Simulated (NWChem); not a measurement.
A series in which one site is exchanged, each optimised at B3LYP/6-31G* with NWChem, gas phase unless a solvent is named. Pople sets run with spherical d functions. This build's default masses of Se (78.918 u) and Br (79.917 u) are each other's, which moves their modes by up to 0.6 %.

A: FC1(Br)CC1 (C$_{3}$H$_{4}$BrF; site = Br)
B: C1(F)(CC1)Cl (C3H4ClF; site = Cl)
C: FC1CC1 (C3H5F; site = H)
D: C1C(F)(F)C1 (C₃H₄F₂; site = F)

Values for A:

```
Quantity                                                        Result
--------------------------------------------------------------  ------
vertical ionisation energy, ΔSCF, CAM-B3LYP/def2-SVP (eV)        10.21
static polarisability, CAM-B3LYP/def2-SVPD (bohr³)                57.3
SMD solvation free energy in n-hexane, B3LYP/6-31G* (kcal/mol)    -4.6
```

Problem. How do these values change for the other members?

Solution. 
| change from A | B | C | D |
|---|---|---|---|
| vertical ionisation energy, ΔSCF, CAM-B3LYP/def2-SVP (eV) | +0.25 | +0.56 | +0.74 |
| static polarisability, CAM-B3LYP/def2-SVPD (bohr³) | -7.6 | -21.4 | -20.6 |
| SMD solvation free energy in n-hexane, B3LYP/6-31G* (kcal/mol) | +0.7 | +1.3 | +1.9 |
